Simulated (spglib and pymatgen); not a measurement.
SrTi(PO4)2 in C2/c

Space group C2/c (No. 15); a = 16.6700 Å, b = 5.2372 Å, c = 8.2242 Å, α = γ = 90.00°, β = 116.46°

| atom | site | symmetry | x | y | z |
|---|---|---|---|---|---|
| Sr | 4e | 2 | 0.0000 | 0.1935 | 0.2500 |
| Ti | 4d | -1 | 0.2500 | 0.2500 | 0.5000 |
| P | 8f | 1 | 0.3579 | 0.2389 | 0.2439 |
| O | 8f | 1 | 0.3360 | 0.4628 | 0.1037 |
| O | 8f | 1 | 0.1465 | 0.4807 | 0.3554 |
| O | 8f | 1 | 0.2835 | 0.2329 | 0.3080 |
| O | 8f | 1 | 0.0484 | 0.2215 | 0.6040 |

Task: Decompose the zone-centre vibrations into irreducible representations and say which are IR or Raman active.

Result: Point group 2/m, 24 atoms in the primitive cell, 72 modes. Γ = 16Ag + 17Bg + 19Au + 20Bu. Acoustic: Au + 2Bu. IR active: 18Au + 18Bu. Raman active: 16Ag + 17Bg. Silent: none. (Labels as in phonopy's character tables, standard setting.)

The structure is the DFT-relaxed one (GGA, GGA+U or r2SCAN) of Materials Project entry mp-1191111. Analysis: spglib and pymatgen, 0.01 Å.
